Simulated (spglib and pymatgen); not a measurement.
Space group C2/m (No. 12); a = 11.984 Å, b = 3.993 Å, c = 7.911 Å, α = 90.00°, β = 122.46°, γ = 90.00°

```csv
atom,site,symmetry,x,y,z
Hg,2c,2/m,0.5000,0.5000,0.5000
Pb,4i,m,0.1827,0.0000,0.2548
Cl,4i,m,0.4333,0.0000,0.1659
O,4i,m,0.1934,0.0000,0.5667
```

### Question
What layers does a cut along (001) meet, and what is the surface unit cell?

### Answer
Surface mesh 3.993 Å × 6.316 Å, angle 108.4°, area 23.92 Å². The stacking repeats (up to a lateral shift) every 6.675 Å. Layers (atoms within 0.1 Å grouped), per mesh:

| layer | height (Å) | atoms | gap to next (Å) |
|---|---|---|---|
| 1 | 0.00 | Cl | 0.59 |
| 2 | 0.59 | Pb | 1.19 |
| 3 | 1.78 | O | 0.45 |
| 4 | 2.23 | Hg | 0.45 |
| 5 | 2.68 | O | 1.19 |
| 6 | 3.87 | Pb | 0.59 |
| 7 | 4.46 | Cl | 2.21 |

The structure is the DFT-relaxed one (GGA, GGA+U or r2SCAN) of Materials Project entry mp-546862. (spglib and pymatgen; tolerance 0.01 Å.)
